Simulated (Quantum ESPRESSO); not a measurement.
Worked example: self-consistent single point of ZnSe (Imm2, 2 atoms in the cell) in Quantum ESPRESSO.

Computed with LDA (PZ), GBRV 1.5 ultrasoft (LDA) pseudopotentials (plane waves; Quantum ESPRESSO).

The change in words: 1 x 1 x 1 supercell, one Zn atom moved by 0.02 angstrom along z. Reference geometry:
```yaml
crystal:
  lattice:
    - [0.00000, 2.82083, 2.82083]
    - [2.82083, 0.00000, 2.82083]
    - [2.82083, 2.82083, 0.00000]
  atoms:
    - { symbol: Zn, position: [0.00000, 0.00000, 0.00000] }
    - { symbol: Se, position: [0.25000, 0.25000, 0.25000] }
```

Reference input (self-consistent single point, DFT, LDA (PZ), plane waves, GBRV 1.5 ultrasoft (LDA) pseudopotentials): ecutwfc = 50 Ry; ecutrho = 250 Ry; occupations = smearing; smearing = fd; degauss = 0.000734986 Ry; potentials = {Zn: zn_lda_v1.uspp.F.UPF, Se: se_lda_v1.uspp.F.UPF}; K_POINTS = automatic 8 8 8 0 0 0; conv_thr = 1e-10 Ry; mixing_beta = 0.7. This run's input differs from it in these lines:

```diff
@@ -32,3 +32,3 @@
 ATOMIC_POSITIONS alat
-Zn    0.000000000    0.000000000    0.000000000
+Zn    0.000000000    0.000000000    0.005013387
 Se    0.353553391    0.353553391    0.353553391
```

Log, with long lists cut:

```
     Self-consistent Calculation

     iteration #  1     ecut=    50.00 Ry     beta= 0.70

---- Real-time Memory Report at c_bands before calling an iterative solver
           109 MiB given to the printing process from OS
            68 MiB allocation reported by mallinfo(arena+hblkhd)
------------------

     Threshold (ethr) on eigenvalues was too large:
     Diagonalizing with lowered threshold

---- Real-time Memory Report at c_bands before calling an iterative solver
           158 MiB given to the printing process from OS
            73 MiB allocation reported by mallinfo(arena+hblkhd)
------------------

   [... lines left out ...]

---- Real-time Memory Report at c_bands before calling an iterative solver
           164 MiB given to the printing process from OS
            78 MiB allocation reported by mallinfo(arena+hblkhd)
------------------

     total energy              =    -504.52623155 Ry
     estimated scf accuracy    <          4.9E-09 Ry

     iteration #  8     ecut=    50.00 Ry     beta= 0.70

---- Real-time Memory Report at c_bands before calling an iterative solver
           164 MiB given to the printing process from OS
            79 MiB allocation reported by mallinfo(arena+hblkhd)
------------------
     End of self-consistent calculation

     the Fermi energy is     6.8803 ev

!    total energy              =    -504.52623155 Ry
     estimated scf accuracy    <          7.3E-12 Ry
     smearing contrib. (-TS)   =       0.00000000 Ry
     internal energy E=F+TS    =    -504.52623155 Ry

     convergence has been achieved in   8 iterations

     Forces acting on atoms (cartesian axes, Ry/au):

     atom    1 type  1   force =     0.00000000    0.00000000   -0.00427498
     atom    2 type  2   force =     0.00000000    0.00000000    0.00427498

     Total force =     0.006046     Total SCF correction =     0.000001

          total   stress  (Ry/bohr**3)                   (kbar)     P=      -27.19
  -0.00018461   0.00002409  -0.00000000          -27.16        3.54       -0.00
   0.00002409  -0.00018461   0.00000000            3.54      -27.16        0.00
  -0.00000000   0.00000000  -0.00018528           -0.00        0.00      -27.26

   JOB DONE.
```

The run converged in 8 iterations. Against the reference run the free energy hardly moves (within 1 meV/atom), the pressure stays at -2.72 GPa, the largest force goes from 0.000 to 0.110 eV/Å and the gap on the mesh goes from 1.080 to 1.057 eV.

The starting cell has typed, rounded lattice constants, without a prior relaxation at this level. Its lattice was rescaled by up to half a per cent. For this run, on top of that: 1 x 1 x 1 supercell, one Zn atom moved by 0.02 angstrom along z.

Cost on one core of a shared machine: roughly 50 s.
